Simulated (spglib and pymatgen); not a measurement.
**Gd$_{2}$Ni$_{2}$Sn in Immm**

Space group Immm (No. 71); a = 4.234 Å, b = 5.619 Å, c = 8.508 Å, α = β = γ = 90.00°

| atom | site | symmetry | x | y | z |
|---|---|---|---|---|---|
| Gd | 4j | mm2 | 0.0000 | 0.5000 | 0.2015 |
| Ni | 4h | m2m | 0.0000 | 0.2142 | 0.5000 |
| Sn | 2a | mmm | 0.0000 | 0.0000 | 0.0000 |

The cell is strained by +3 % along [100]; perpendicular directions and fractional coordinates are kept.

**Question.** What space group results, and how do the sites split?

**Answer.** Orthorhombic, point group mmm (order 8, from 8), Pearson symbol oI10. Geometry alone; nothing is said of energy. Sites in one of the equivalent settings:

Space group Immm (No. 71); a = 4.361 Å, b = 5.619 Å, c = 8.508 Å, α = 90.00°, β = 90.00°, γ = 90.00°

```json
[
 {"atom": "Gd", "site": "4j", "symmetry": "mm2", "x": "0.0000", "y": "0.5000", "z": "0.2015"},
 {"atom": "Ni", "site": "4h", "symmetry": "m2m", "x": "0.0000", "y": "0.2142", "z": "0.5000"},
 {"atom": "Sn", "site": "2a", "symmetry": "mmm", "x": "0.0000", "y": "0.0000", "z": "0.0000"}
]
```

Coordinates from mp-1206945 of the Materials Project (computed, not measured). By spglib and pymatgen, symprec 0.01 Å.
